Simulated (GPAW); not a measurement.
# Polarising 1T-MgBrI monolayer with a field along the normal

The dipole of the cell at several fields, atoms fixed. What does the strongest field give, and what length does the slope stand for?

Set-up. GPAW 26.7.0, plane waves (400 eV), PAW setups, PBE, 9×9 mesh, a dipole layer in the vacuum; geometry relaxed without an applied field with GPAW. The cell's area is 14.25 Å², and e/ε0 = 180.95 V Å.

The runs, one held back:

```
field (V/Å)  dipole (e Å)
       −0.2       −0.0797
       −0.1       −0.0423
      −0.05       −0.0235
       0.05        0.0140
        0.1        0.0327
        0.2        0.0702
        0.3             ?
```

To predict: What is the dipole at 0.3 V/Å?

Worked answer. A line through the 6 points has the slope α = 0.375 e Å per V/Å and the intercept p₀ = −0.0048 e Å (r.m.s. residual 2.7e−05). At 0.3 V/Å it gives p = −0.0048 + 0.375 × 0.3 = 0.1077 e Å; the run gives 0.1078 e Å, so the response stays linear to 0.1 % of the induced part. Dividing by ε0 and the area: α/(ε0 A) = 0.375 × 180.95 / 14.25 = 4.76 Å, against 3.17 Å between the outer nuclei. For a gapped layer this length is t(1 − 1/ε), so it fixes ε only once a thickness t is chosen.

**Limits.** This is the electronic response alone; ions that move would add to it in polar layers. No run was spin-polarised, so magnetic states weren't tested. Spin-orbit coupling is left out, which matters for the heavier atoms here.

Wall times in the study that this comes from, which may hold more runs than are used here (GPAW, PBE, MgIBr, 3 atoms, k-mesh 9×9), all on 1 thread of Intel Xeon Platinum 8488C (Sapphire Rapids), shared host:

| run | cutoff | runs | wall time |
| --- | --- | --- | --- |
| relaxation | 600 eV | 1 | 8.6 min |
| whole script | 400 eV | 8 | 19 to 65 s each |

[Logs are printed without paths, hosts, clocks, repeated set-up lines and the standing remarks that a program may print on its own settings, such as how far it seeks lower states.]
